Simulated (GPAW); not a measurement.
A short convergence ladder for Si (R-3m, 2 atoms in the cell)

```xyz
2
Lattice="0.0000 2.7074 2.7074 2.7074 0.0000 2.7074 2.7074 2.7074 0.0000" Properties=species:S:1:pos:R:3 pbc="T T T"
Si     0.0289     0.0289     0.0289
Si     1.3537     1.3537     1.3537
```

Base method: PBEsol, GPAW PAW datasets PBEsol (made by gpaw-setup) (plane waves; GPAW).

Base settings: mode = pw; ecut = 600 eV; xc = PBEsol; kpts = 5 5 5; mesh shift (steps) = 0 0 0; occupations.name = fermi-dirac; occupations.width = 0.01 eV; nbands = -8; convergence.forces = 0.001 eV/Å; convergence.bands = -6.

**The width of Fermi-Dirac smearing**

The mesh stays at the base's, so the ladder's end is converged at best in this setting alone.

Only quantities that move along the ladder and can be compared are tabulated.

| occupations.width | free energy less the last step's (meV/atom) | pressure (GPa) | largest difference of a force vector from the last step's (eV/Å) |
|---|---|---|---|
| 1 eV | -476.23 | 3.88 | 0.209 |
| 0.5 eV | -73.10 | 1.51 | 0.121 |
| 0.2 eV | -5.91 | 1.44 | 0.058 |
| 0.1 eV | -1.14 | 1.53 | 0.033 |
| 0.02 eV | 0.00 | 1.60 | 0.000 |

Widest occupations.width that holds the forces within 0.02 eV/Å: not settled: the last two steps still differ by 0.033 eV/Å, over half the tolerance, so the ladder does not show it.

Widest occupations.width that holds the free energy within 5 meV/atom of the last step, with all finer ones: 0.1 eV; the step before is off by 5.9 meV/atom.

Widest occupations.width that holds the pressure within 0.5 GPa of the last step, with all finer ones: 0.5 eV; the step before is off by 2.3 GPa.

On the base run: the starting cell has typed, rounded lattice constants, without a prior relaxation at this level. Its lattice was rescaled by up to half a per cent. One atom was moved a little off its site on purpose.
